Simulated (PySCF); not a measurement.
Constitutional and geometric isomers with formula H6O2Si3. Isolated molecules, 0 K electronic values unless said otherwise. One relaxed conformer stands for each flexible species; it need not be the lowest. Strings in code marks are SMILES.

Quantity: electronic energy of isomers of H6O2Si3 relative to `O1[SiH2]O[SiH2][SiH2]1`, in kcal/mol.

A: `O=[Si](O)[SiH2][SiH3]` (Si–Si–O–H torsion -178°, O–Si–Si–Si torsion -108°)
B: `O[Si@@H]1O[SiH2][SiH2]1` (H–O–Si–Si torsion 179°)
C: `O=[SiH][Si@@H](O)[SiH3]` (O–Si–Si–Si torsion 119°, Si–Si–O–H torsion -2°)
D: `O[SiH2][Si@@H]1O[SiH2]1` (H–O–Si–Si torsion 178°, O–Si–Si–Si torsion -139°)
E: `O=[Si]([SiH3])[SiH2]O` (Si–Si–Si–O torsion 1°, Si–Si–O–H torsion -179°)

### Question
Order them by electronic energy of isomers of H6O2Si3 relative to `O1[SiH2]O[SiH2][SiH2]1` (lowest first) at the level PBE-D3(BJ)/def2-TZVP // B3LYP-D3(BJ)/def2-TZVP (PySCF).

### Answer
B (27.7 kcal/mol), A (58.5 kcal/mol), D (60.2 kcal/mol), C (73.5 kcal/mol), E (74.2 kcal/mol)
